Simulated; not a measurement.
Input and output of a self-consistent single point for Fe3Ag (I4/mmm, 4 atoms in the cell) (unnamed code).

Level of theory: PBE (plane waves, PAW; the unnamed code).

The change in words: opposed starting moments (4 -4 -4 0 μB). Reference geometry:
```
Fe3Ag
1.0
   -1.77138     1.77138     3.94565
    1.77138    -1.77138     3.94565
    1.77138     1.77138    -3.94565
Fe Ag
3 1
Direct
  0.50000   0.50000   0.00000
  0.75000   0.25000   0.50000
  0.25000   0.75000   0.50000
  0.00000   0.00000   0.00000
```
Moments meant for the start (each program seeds them in its own way; μB, in the order of the atoms Fe Fe Fe Ag): 4.0 4.0 4.0 0.0.

Reference input (self-consistent single point, DFT, PBE, plane waves, default PAW files): basis.ecutwfc = 420 eV; kpoints.mp_grid.grid = 9 9 9; hamiltonian.xc = pbe; hamiltonian.pseudopotentials = {kind: paw} (the program's default PAW files); magnetization.spin_polarized = true; scf.occupations.method = cold; scf.occupations.width = 0.05 eV. This run's input differs from it in these lines:

```diff
@@ -7,4 +7,4 @@
     - { symbol: Fe, position: [0.50000000, 0.50000000, 0.00000000], spin: 4.0 }
-    - { symbol: Fe, position: [0.75000000, 0.25000000, 0.50000000], spin: 4.0 }
-    - { symbol: Fe, position: [0.25000000, 0.75000000, 0.50000000], spin: 4.0 }
+    - { symbol: Fe, position: [0.75000000, 0.25000000, 0.50000000], spin: -4.0 }
+    - { symbol: Fe, position: [0.25000000, 0.75000000, 0.50000000], spin: -4.0 }
     - { symbol: Ag, position: [0.00000000, 0.00000000, 0.00000000] }
```

Output (repeated stretches shortened):

```
SCF iter   1: F=—  HF=-21031.752607 eV  |F-HF|=—  |Δ(HF+E_count)|=         —  Δρ=1.55e-1 (↑1.45e-1 ↓1.55e-1)  dr2=1.20e1  dr2_m=8.04e0  M=-1.933 μB ∫|m|=7.291 μB  β_m=0.30  ethr=3.10e-3  ⟨swp⟩=5.3  Hψ=24459  notcnv=0  defer=59
Mixer restart at iter 1: flushing history
all-band conjugate gradients solve this SCF's bands
preconditioner: auto → Kerker (q_TF=auto, 2.869 Å⁻¹)
   [... lines left out ...]
SCF iter  18: F=—  HF=-21029.980102 eV  |F-HF|=—  |Δ(HF+E_count)|=   5.90e-8  S|Δr|=    0.00e0  Δρ=1.68e-5 (↑1.31e-5 ↓1.68e-5)  dr2=2.84e-7  dr2_m=2.54e-8  M=-1.637 μB ∫|m|=7.009 μB  β_m=0.91  ethr=6.10e-10  ⟨swp⟩=2.1  Hψ=7786  notcnv=0  defer=1150
SCF iter  19: F=-21029.980102 eV  HF=-21029.980102 eV  |F-HF|=9.03e-8  |Δ(HF+E_count)|=   2.40e-8  S|Δr|=    0.00e0  Δρ=9.82e-6 (↑4.26e-6 ↓9.82e-6)  dr2=9.71e-8  dr2_m=7.00e-9  M=-1.637 μB ∫|m|=7.008 μB  ethr=1.49e-10  ⟨swp⟩=8.0  Hψ=34515  notcnv=0
SCF 1 converged in 19 iterations: F = -21029.980102 eV  dr2 = 9.71e-8
Stability not checked (fill_not_monotonic)
Magnetization: -1.6372 μB (32.6814 up, 34.3186 down)
Absolute magnetization: 7.0139 μB (∫|ρ↑−ρ↓|, with the PAW one-centre terms)
Spin contamination: 2.3703 ħ² per cell (⟨S²⟩ above its minimum at these occupations)
Per-site moments (μB) at R_I (Å): [(2.514828498072165, 1.0333571349349424), (-2.0956399216815274, 1.0333571349349424), (-2.095639921681528, 1.0333571349349424), (0.0024571296014248797, 1.0333571349349424)]
Free energy (F): -21029.980102 eV
Internal energy: -21029.980143 eV  (E = F + TS)
E sigma→0 (E₀):  -21029.980116 eV
   [... lines left out ...]
Fermi energy:    19.332303 eV
   [... lines left out ...]
  atom   1  Fe    -0.00000000     0.00000000     0.00000000
   [... zero for the other atoms too ...]
--- Stress (GPa, compression-positive) ---
       11.828336       0.000000       0.000000
        0.000000      11.828336       0.000000
        0.000000       0.000000       5.492336
  P = ⅓ Tr σ = 9.7163 GPa (97.163 kbar)
  The stress holds the Pulay correction. Without it, at fixed plane waves, as pw.x and ABINIT print it: P = 9.6288 GPa
```

The run converged in 19 iterations. Against the reference run the free energy rises by 97.3 meV/atom, the pressure goes from 14.70 to 9.72 GPa and the size of the net moment goes from 1.92 to 0.41 μB/atom.

The starting cell was generated: these elements placed on a structure prototype, without a prior relaxation; it need not be a known phase or ordering of this composition. Its lattice was rescaled by a random factor within 2.5 % of one. The magnetic order is the one reached from the typed start; others were not searched systematically. With a pressure of about 10 GPa the cell is away from its equilibrium volume at this level. The unnamed code's pressure includes its estimate of the finite-basis (Pulay) stress.

Keys are those of the unnamed code.
